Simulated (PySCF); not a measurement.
B(All)(Cl)(H), SMILES C=CCBCl, PBE0/def2-SVP optimised geometry.

```
11

B      0.34     0.60     0.00
C     -0.50    -0.72    -0.07
C      0.13    -1.89     0.62
C     -0.41    -2.59     1.62
H     -0.55    -0.91    -1.16
H     -1.55    -0.56     0.26
H      1.13    -2.17     0.27
H     -1.41    -2.35     2.01
H      0.12    -3.42     2.08
Cl    -0.44     2.17     0.00
H      1.55     0.60     0.00
```

Density from PBE0/def2-TZVP (PySCF) at that geometry.

Minimum of the electron density along straight lines between bonded atoms, close to the bond critical point (lines longer than 1.1 times the sum of covalent radii, or with two minima, are not listed):

```tsv
bond	length / Å	ρ at the minimum / e bohr⁻³	∇²ρ there / e bohr⁻⁵	position (fraction from the first atom)
B1–C2	1.563	0.193	-0.35	0.33
C2–C3	1.497	0.257	(withheld)	0.50
C3–C4	1.334	0.350	-1.06	0.51
C2–H5	1.114	0.256	(withheld)	0.64
C2–H6	1.101	0.270	-0.90	0.64
C3–H7	1.098	0.278	-0.96	0.65
C4–H8	1.095	0.276	-0.95	0.65
C4–H9	1.093	0.278	-0.97	0.65
B1–Cl10	1.753	(withheld)	0.05	0.30
B1–H11	1.207	0.186	-0.44	0.44
```

Problem. Fill in the missing entries.

Solution. 
- C2–C3, ∇²ρ there / e bohr⁻⁵: -0.67
- C2–H5, ∇²ρ there / e bohr⁻⁵: -0.81
- B1–Cl10, ρ at the minimum / e bohr⁻³: 0.147
